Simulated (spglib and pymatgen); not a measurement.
## Mg$_{5}$Ni$_{9}$P$_{7}$: a form to analyse

```yaml
crystal:
  lattice:
    - [9.22374, 0.00000, 0.00000]
    - [-4.61187, 7.98799, 0.00000]
    - [0.00000, 0.00000, 3.63803]
  atoms:
    - { symbol: Mg, position: [0.44010, 0.89320, 0.00000] }
    - { symbol: Mg, position: [0.45310, 0.55990, 0.00000] }
    - { symbol: Mg, position: [0.10680, 0.54690, 0.00000] }
    - { symbol: Mg, position: [0.00000, 0.00000, 0.50000] }
    - { symbol: Mg, position: [0.66667, 0.33333, 0.00000] }
    - { symbol: Ni, position: [0.40520, 0.09930, 0.50000] }
    - { symbol: Ni, position: [0.69410, 0.59480, 0.50000] }
    - { symbol: Ni, position: [0.90070, 0.30590, 0.50000] }
    - { symbol: Ni, position: [0.93980, 0.72190, 0.00000] }
    - { symbol: Ni, position: [0.78210, 0.06020, 0.00000] }
    - { symbol: Ni, position: [0.27810, 0.21790, 0.00000] }
    - { symbol: Ni, position: [0.16910, 0.79480, 0.50000] }
    - { symbol: Ni, position: [0.62570, 0.83090, 0.50000] }
    - { symbol: Ni, position: [0.20520, 0.37430, 0.50000] }
    - { symbol: P, position: [0.19600, 0.95270, 0.00000] }
    - { symbol: P, position: [0.75670, 0.80400, 0.00000] }
    - { symbol: P, position: [0.04730, 0.24330, 0.00000] }
    - { symbol: P, position: [0.33333, 0.66667, 0.50000] }
    - { symbol: P, position: [0.64660, 0.09280, 0.50000] }
    - { symbol: P, position: [0.44620, 0.35340, 0.50000] }
    - { symbol: P, position: [0.90720, 0.55380, 0.50000] }
```

Task: Compute the reciprocal basis b1, b2, b3 (a_i·b_j = 2π δ_ij).

Result: rows in 1/Å:
```
0.6812  0.3933  0.0000
0.0000  0.7866  0.0000
0.0000  0.0000  1.7271
```

Zone volume 0.9254 Å⁻³.

Task: Reduce the Γ-centred 6×6×12 Monkhorst–Pack mesh by symmetry and time reversal: how many points are left?

Result: 56 of 432.

Task: Which high-symmetry points and path would a band plot use?

Result: Several could match; the one computed here: the path of Hinuma et al. (seekpath, lattice type hP2): Γ–M, M–K, K–Γ, Γ–A, A–L, L–H, H–A, L–M, H–K.

```tsv
point	k1	k2	k3
Γ	0.0000	0.0000	0.0000
M	0.5000	0.0000	0.0000
K	0.3333	0.3333	0.0000
A	0.0000	0.0000	0.5000
L	0.5000	0.0000	0.5000
H	0.3333	0.3333	0.5000
```

Coordinates from mp-1210655 of the Materials Project (computed, not measured). (spglib and pymatgen; tolerance 0.01 Å.)
